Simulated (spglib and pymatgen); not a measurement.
The cell below is in an arbitrary setting: basis, origin, orientation and order of atoms are not standard.

```cif
data_LiO8
_chemical_formula_sum 'Li1 O8'
_space_group_name_H-M_alt 'P 1'
_space_group_IT_number 1
_cell_length_a 8.93474
_cell_length_b 7.89214
_cell_length_c 4.12997
_cell_angle_alpha 138.063
_cell_angle_beta 67.066
_cell_angle_gamma 140.351
loop_
_space_group_symop_operation_xyz
  'x, y, z'
loop_
_atom_site_label
_atom_site_type_symbol
_atom_site_fract_x
_atom_site_fract_y
_atom_site_fract_z
_atom_site_occupancy
Li1 Li 0.19240 0.04323 0.17872 1
O1 O 0.36275 0.44109 0.24253 1
O2 O 0.87718 0.04323 0.84751 1
O3 O 0.44919 0.04323 0.83206 1
O4 O 0.41991 0.44109 0.91063 1
O5 O 0.96489 0.64537 0.44681 1
O6 O 0.93561 0.04323 0.52538 1
O7 O 0.02205 0.64537 0.11491 1
O8 O 0.50762 0.04323 0.50993 1
```

Task: Find the space group, the conventional cell and the occupied Wyckoff positions.

Result: Monoclinic, point group 2/m, Pearson symbol mS18; the primitive cell holds 9 atoms. Sites, in one of the equivalent choices of origin:

Space group C2/m (No. 12); a = 8.935 Å, b = 6.601 Å, c = 4.130 Å, α = 90.00°, β = 112.93°, γ = 90.00°

```csv
atom,site,symmetry,x,y,z
Li,2d,2/m,0.0000,0.5000,0.5000
O,8j,1,0.0286,0.3011,0.1659
O,4i,m,0.2432,0.0000,0.1533
O,4i,m,0.3152,0.5000,0.1688
```

Coordinates from mp-1235252 of the Materials Project (computed, not measured). (spglib and pymatgen; tolerance 0.01 Å.)
